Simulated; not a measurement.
Input (wB97X-V/def2-TZVPD):

Input for the program:
```yaml
crystal:
  periodic: [false, false, false]
  atoms:
    - {symbol: Al, position_ang: [-0.00000000, -0.00000000, -0.65793774]}
    - {symbol: F, position_ang: [0.00000000, 0.00000000, 0.95035451]}
basis:
  gaussian:
    orbitals: def2-TZVPD
hamiltonian:
  xc: {name: wB97X-V}
total_charge: 1
magnetization: {spin_polarized: true, initial_magnetization: 1}
output: {forces: true}
```

Output:

```
Functional definition: wB97X-V
integrals: 0.02 GiB planned
470 factors; their error is unknown
integrals: 0.06 GiB planned
133 factors; integrals over basis functions are off by at most 5.4e-5 eV
mean field: 0.32 GiB planned
mean field evaluation 1: about -9290.0996 eV, gradient 7.2e1 eV
mean field evaluation 2: about -9232.1581 eV, gradient 1.4e2 eV
mean field evaluation 4: about -9304.9974 eV, gradient 1.8e0 eV
mean field evaluation 8: about -9305.0531 eV, gradient 6.9e-2 eV
mean field evaluation 16: about -9305.0531 eV, gradient 2.9e-5 eV
mean field -9305.05314385 eV, -341.9543958449 hartree, gradient 2.9e-5 eV, S^2 0.751190; 0 other end points of the search recorded, 0 dependent functions left out
the calculation of the forces begins
reference -9305.05314338 eV, -341.9543958275 hartree; 11, 10 occupied and 72, 73 virtual orbitals, 470 factors
Total energy: -9305.05314338 eV, -341.9543958275 hartree
Atom 0 at    -0.000000    -0.000000    -0.657938 Å, force    -0.000000    -0.000000     0.117620 eV/Å
Atom 1 at     0.000000     0.000000     0.950355 Å, force     0.000000    -0.000000    -0.117620 eV/Å
Dipole moment:     0.000000    -0.000000    -1.111136 e Å
```
